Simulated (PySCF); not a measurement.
Nb(S)(Cl)2(Me) (CH3Cl2NbS), SMILES [Nb]([Cl])([Cl])([CH3])=[S], multiplicity 1.

The structure is a stationary point at B3LYP-D3(BJ)/def2-SVP. The multiplicity is an assumed one; no other spin state was optimised. The structure was generated by enumeration; whether it is a known compound was not checked. The def2 effective core potentials stand for the cores of Nb; spin–orbit coupling is left out.

Two levels are set side by side: PBE/def2-TZVP (PySCF) and PBE0/def2-TZVP (PySCF). Same geometry, gas phase. Differences are taken from unrounded values.

| quantity | PBE0 |
|---|---|
| orbital gap (eV) | 5.00 |
| highest occupied level (eV) | -8.15 |
| lowest empty level (eV) | -3.15 |
| dipole moment (D) | 1.95 |
| mean polarisability (bohr³) | 99.8 |

Task: What does PBE give, and how far is it from PBE0? (Estimate from the structure and the level; the computed values follow.)

Result: 
| quantity | PBE | PBE minus PBE0 |
|---|---|---|
| orbital gap (eV) | 3.06 | -1.94 |
| highest occupied level (eV) | -7.00 | 1.16 |
| lowest empty level (eV) | -3.93 | -0.78 |
| dipole moment (D) | 1.85 | -0.11 |
| mean polarisability (bohr³) | 102.9 | 3.0 |

PBE's occupied levels lie high since its potential decays too fast outside the molecule; exact exchange lowers them and widens the gap. PBE's more diffuse valence density responds more strongly to a field. Differences between two approximate levels are no errors against the true value.

Rough cost on one machine, each run with all the roots and properties that it gave: PBE0 against PBE within a factor of 2.
